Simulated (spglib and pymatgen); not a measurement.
```cif
data_Ge3Pd3Sc3
_chemical_formula_sum 'Sc3 Ge3 Pd3'
_space_group_name_H-M_alt 'P-62m'
_space_group_IT_number 189
_space_group_name_Hall 'P -6 -2'
_cell_length_a 6.72888
_cell_length_b 6.72888
_cell_length_c 3.93786
_cell_angle_alpha 90.000
_cell_angle_beta 90.000
_cell_angle_gamma 120.000
loop_
_atom_site_label
_atom_site_type_symbol
_atom_site_symmetry_multiplicity
_atom_site_Wyckoff_symbol
_atom_site_fract_x
_atom_site_fract_y
_atom_site_fract_z
_atom_site_occupancy
Sc1 Sc 3 f 0.00000 0.57662 0.00000 1
Ge1 Ge 2 d 0.33333 0.66667 0.50000 1
Ge2 Ge 1 a 0.00000 0.00000 0.00000 1
Pd1 Pd 3 g 0.75123 0.75123 0.50000 1
```

Decompose the zone-centre vibrations into irreducible representations and say which are IR or Raman active.

Point group -6m2, 9 atoms in the primitive cell, 27 modes. Γ = 2A1' + 2A2' + 7E' + A1'' + 4A2'' + 2E''. Acoustic: E' + A2''. IR active: 6E' + 3A2''. Raman active: 2A1' + 6E' + 2E''. Silent: 2A2' + A1''. (Labels as in phonopy's character tables, standard setting.)

Which tensor components does the point group allow?


- Point group: -6m2
- Centre of inversion: no
- Chiral (Sohncke) group: no
- Spontaneous polarisation: forbidden
- Dielectric tensor: 2 independent; non-zero ε11, ε22, ε33
- Piezoelectric tensor: 1 independent; non-zero d11, d12, d26
- Elastic tensor: 5 independent; non-zero C11, C12, C13, C22, C23, C33, C44, C55, C66

(Cartesian frame: a along x, b in the xy plane; Voigt indices.)

The structure is the DFT-relaxed one (GGA, GGA+U or r2SCAN) of Materials Project entry mp-1078402. (spglib and pymatgen; tolerance 0.01 Å.)
